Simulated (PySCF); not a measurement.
Gas-phase reaction: 4 SiHCl3 ⇌ SiH4 + 3 SiCl2 + 3 Cl2

Energies from PySCF, thermal terms from the rigid-rotor harmonic-oscillator model, ideal gas at 1 bar. The comparison is the NASA 1993 polynomial table, which mixes measured and estimated data. † marks an energy on the PBE0/def2-TZVP geometry and frequencies. CCSD(T) freezes the core. All species are closed-shell singlets. CCSD(T) isn't extrapolated to the basis-set limit; its ΔH°(298 K) is 1476.5 kJ in def2-SVP and 1492.3 kJ in def2-TZVPP. The harmonic model lacks anharmonicity and excited electronic states, which grow with temperature; levels with a mode under 35 cm⁻¹ are left out. The table's entry may be an old estimate for SiHCl3, SiCl2 (not checked at source).

log10 K (1 bar standard state):

```csv
T (K),table,CCSD(T)/def2-SVP†,CCSD(T)/def2-TZVPP†,M06-2X/def2-TZVP†
500,-134.0,-130.2,-131.9,-130.9
600,-107.7,-104.6,-106.0,-105.1
1000,-55.4,-53.6,-54.4,-53.9
1600,-26.2,-25.2,-25.7,-25.4
2500,-9.0,-8.5,-8.8,-8.6
```
Ten kJ in ΔG° is worth 1.04 decades in K at 500 K and 0.21 at 2500 K.
